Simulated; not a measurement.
Input (wB97X-V/def2-TZVPD):

Input for the program:
```yaml
crystal:
  periodic: [false, false, false]
  atoms:
    - {symbol: Na, position_ang: [0.00000000, 0.00000000, 0.00000000]}
basis:
  gaussian:
    orbitals: def2-TZVPD
hamiltonian:
  xc: {name: wB97X-V}
magnetization: {spin_polarized: true, initial_magnetization: 1}
scf: {lower_state_search: full}
```

Output:

```
Functional definition: wB97X-V
integrals: 0.02 GiB planned
253 factors; their error is unknown
integrals: 0.05 GiB planned
64 factors; integrals over basis functions are off by at most 8.8e-5 eV
mean field: 0.17 GiB planned
mean field evaluation 1: about -4414.6683 eV, gradient 1.5e0 eV
mean field evaluation 2: about -4414.6961 eV, gradient 8.1e-1 eV
mean field evaluation 4: about -4414.7018 eV, gradient 2.3e-1 eV
mean field evaluation 8: about -4414.7201 eV, gradient 2.8e-3 eV
mean field evaluation 16: about -4414.6961 eV, gradient 8.1e-1 eV
mean field evaluation 32: about -4414.7201 eV, gradient 4.6e-3 eV
mean field -4414.72008424 eV, -162.2379706911 hartree, gradient 4.8e-5 eV, S^2 0.750047; 2 other end points of the search recorded, 0 dependent functions left out
reference -4414.72008713 eV, -162.2379707972 hartree; 6, 5 occupied and 29, 30 virtual orbitals, 253 factors
Total energy: -4414.72008713 eV, -162.2379707972 hartree
```
